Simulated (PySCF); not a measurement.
Isomers of C2H3NO2. Isolated molecules, 0 K electronic values unless said otherwise. One relaxed conformer stands for each flexible species; it need not be the lowest. Strings in code marks are SMILES.

The four lowest singlet excitations (Tamm–Dancoff). Method: B3LYP-D3(BJ)/def2-TZVP // PBE0-D4/def2-TZVP in PySCF. B3LYP has the VWN-RPA correlation part, as in Gaussian. Excitations are Tamm–Dancoff values on a coarser integration grid. The basis has no diffuse functions, so Rydberg states are missing or too high.

| state | energy (eV) | wavelength (nm) | oscillator strength |
|---|---|---|---|
| S1 | 3.04 | 408 | 0.001 |
| S2 | 5.22 | 237 | 0.007 |
| S3 | 5.86 | 212 | 0.038 |
| S4 | 6.35 | 195 | 0.019 |

Task: Identify which member gives these states.
(A) `NC(O)=C=O`
(B) `C=NC(=O)O` (C–N–C–O torsion 65°, O–C–O–H torsion 0°)
(C) `O=CNC=O` (O–C–N–C torsion 0°, C–N–C–O torsion 0°)
(D) `[H]/N=C/OC=O` (N–C–O–C torsion 180°, C–O–C–O torsion 0°)

Result: A, `NC(O)=C=O`
